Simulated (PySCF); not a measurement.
Gas-phase reaction: 2 Al + N2 + 6 H2 ⇌ 2 AlH3.NH3

Method: PySCF energies plus ideal-gas RRHO corrections (1 bar). † marks an energy on the PBE0/def2-TZVP geometry and frequencies; other levels use their own. MP2 freezes the core. 6-31G* has spherical d functions here. Open shells (unrestricted): Al (multiplicity 2, electronic degeneracy 6); the rest are closed-shell singlets. Spin-orbit splitting is ignored; it lowers the true energy and changes the entropy of Al. B3LYP is the form with VWN-RPA correlation. Adducts (AlH3.NH3) have no counterpoise correction, and HF, PBE, BLYP, B3LYP and PBE0 lack dispersion. AlH3.NH3: computed as isolated molecules; such fragments, hydroxides, amides, oligomers or adducts are transient or little studied in the gas. MP2 isn't extrapolated to the basis-set limit; its ΔH°(298 K) is -735.5 kJ in def2-SVP and -726.4 kJ in def2-TZVPP. The harmonic model lacks anharmonicity and excited electronic states, which grow with temperature; levels with a mode under 35 cm⁻¹ are left out.

```
level               ΔE electronic, kJ  ΔH°(298 K), kJ  ΔS°(298 K), J/K  ΔG°(2500 K), kJ
------------------  -----------------  --------------  ---------------  ---------------
B3LYP/6-31G*                     -777            -683             -763             1275
BLYP/def2-TZVP†                  -708            -614             -764             1343
M06-2X/def2-TZVP†                -807            -714             -764             1243
MP2/def2-TZVPP†                  -820            -726             -764             1230
PBE/def2-SVP                     -875            -785             -765             1166
PBE0/def2-SVP†                   -926            -832             -764             1124
r2SCAN/def2-TZVP†                -861            -767             -764             1189
LDA/def2-TZVP†                  -1033            -939             -764             1018
ωB97X-V/def2-TZVP†               -874            -780             -764             1177
```
ΔH° is lowest at LDA/def2-TZVP† and highest at BLYP/def2-TZVP†. No reference value is set beside these.
